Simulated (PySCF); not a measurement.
Gas-phase reaction: 4 C₂H₂ (acetylene) + 4 C₃H₈ → 5 C₄H₈ (trans-2-butene)

Computed with PySCF (xtb for GFN2) and rigid-rotor harmonic-oscillator thermochemistry at 1 bar. Table values come from the NASA 1993 polynomials. † marks an energy on the PBE0/def2-TZVP geometry and frequencies; other levels use their own. CCSD(T) freezes the core. All species are closed-shell singlets. B3LYP is the form with VWN-RPA correlation. CCSD(T) isn't extrapolated to the basis-set limit. The harmonic model lacks anharmonicity and excited electronic states, which grow with temperature; levels with a mode under 35 cm⁻¹ are left out. Internal rotation in C₃H₈, C₄H₈ (trans-2-butene) is treated as a harmonic vibration of one conformer, which makes the entropy rough. The table's entry may be an old estimate for C₄H₈ (trans-2-butene) (not checked at source).

| level | ΔH°(298 K), kJ | minus table | ΔG°(1800 K), kJ |
|---|---|---|---|
| table | -549.1 | - | 207.4 |
| B3LYP/def2-TZVP† | -559.2 | -10.1 | 192.9 |
| CCSD(T)/def2-SVP† | -579.5 | -30.4 | 172.7 |
| GFN2-xTB | -582.9 | -33.8 | 141.5 |
| PBE/def2-SVP | -687.4 | -138.3 | 50.6 |
| PBE/def2-TZVP† | -626.3 | -77.2 | 125.8 |
| PBE0/def2-SVP† | -701.0 | -151.9 | 51.1 |
